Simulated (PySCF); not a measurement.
Gas-phase reaction: 4 Ga(CH3)3 → 4 GaH + 2 H + 3 C4H10 (isobutane)

Energies from PySCF, thermal terms from the rigid-rotor harmonic-oscillator model, ideal gas at 1 bar. † marks an energy on the PBE0/def2-TZVP geometry and frequencies; other levels use their own. CCSD(T) freezes the core. 6-31G* has spherical d functions here. Open shells (unrestricted): H (multiplicity 2); the rest are closed-shell singlets. Ga: all electrons, no relativistic terms. Methyl groups turn as free rotors in Ga(CH3)3. GaH: computed as isolated molecules; such fragments, hydroxides, amides, oligomers or adducts are transient or little studied in the gas. CCSD(T) isn't extrapolated to the basis-set limit. The harmonic model lacks anharmonicity and excited electronic states, which grow with temperature; levels with a mode under 35 cm⁻¹ are left out. Internal rotation in C4H10 (isobutane) is treated as a harmonic vibration of one conformer, which makes the entropy rough.

ΔH° and ΔS° at 298 K: CCSD(T)/def2-SVP† 822 kJ, 482 J/K; HF/6-31G* 669 kJ, 486 J/K; M06-2X/def2-TZVP† 980 kJ, 482 J/K; PBE0/def2-TZVP 951 kJ, 482 J/K.

With the heat capacities included, give log10 K (1 bar) at 1000, 1200, 1400, 1600, 2000 K from CCSD(T)/def2-SVP†, HF/6-31G*, M06-2X/def2-TZVP†, PBE0/def2-TZVP.


```csv
T (K),CCSD(T)/def2-SVP†,HF/6-31G*,M06-2X/def2-TZVP†,PBE0/def2-TZVP
1000,-17.8,-9.6,-26.1,-24.5
1200,-10.6,-3.7,-17.5,-16.2
1400,-5.5,0.5,-11.3,-10.2
1600,-1.6,3.7,-6.7,-5.8
2000,3.9,8.2,-0.2,0.6
```
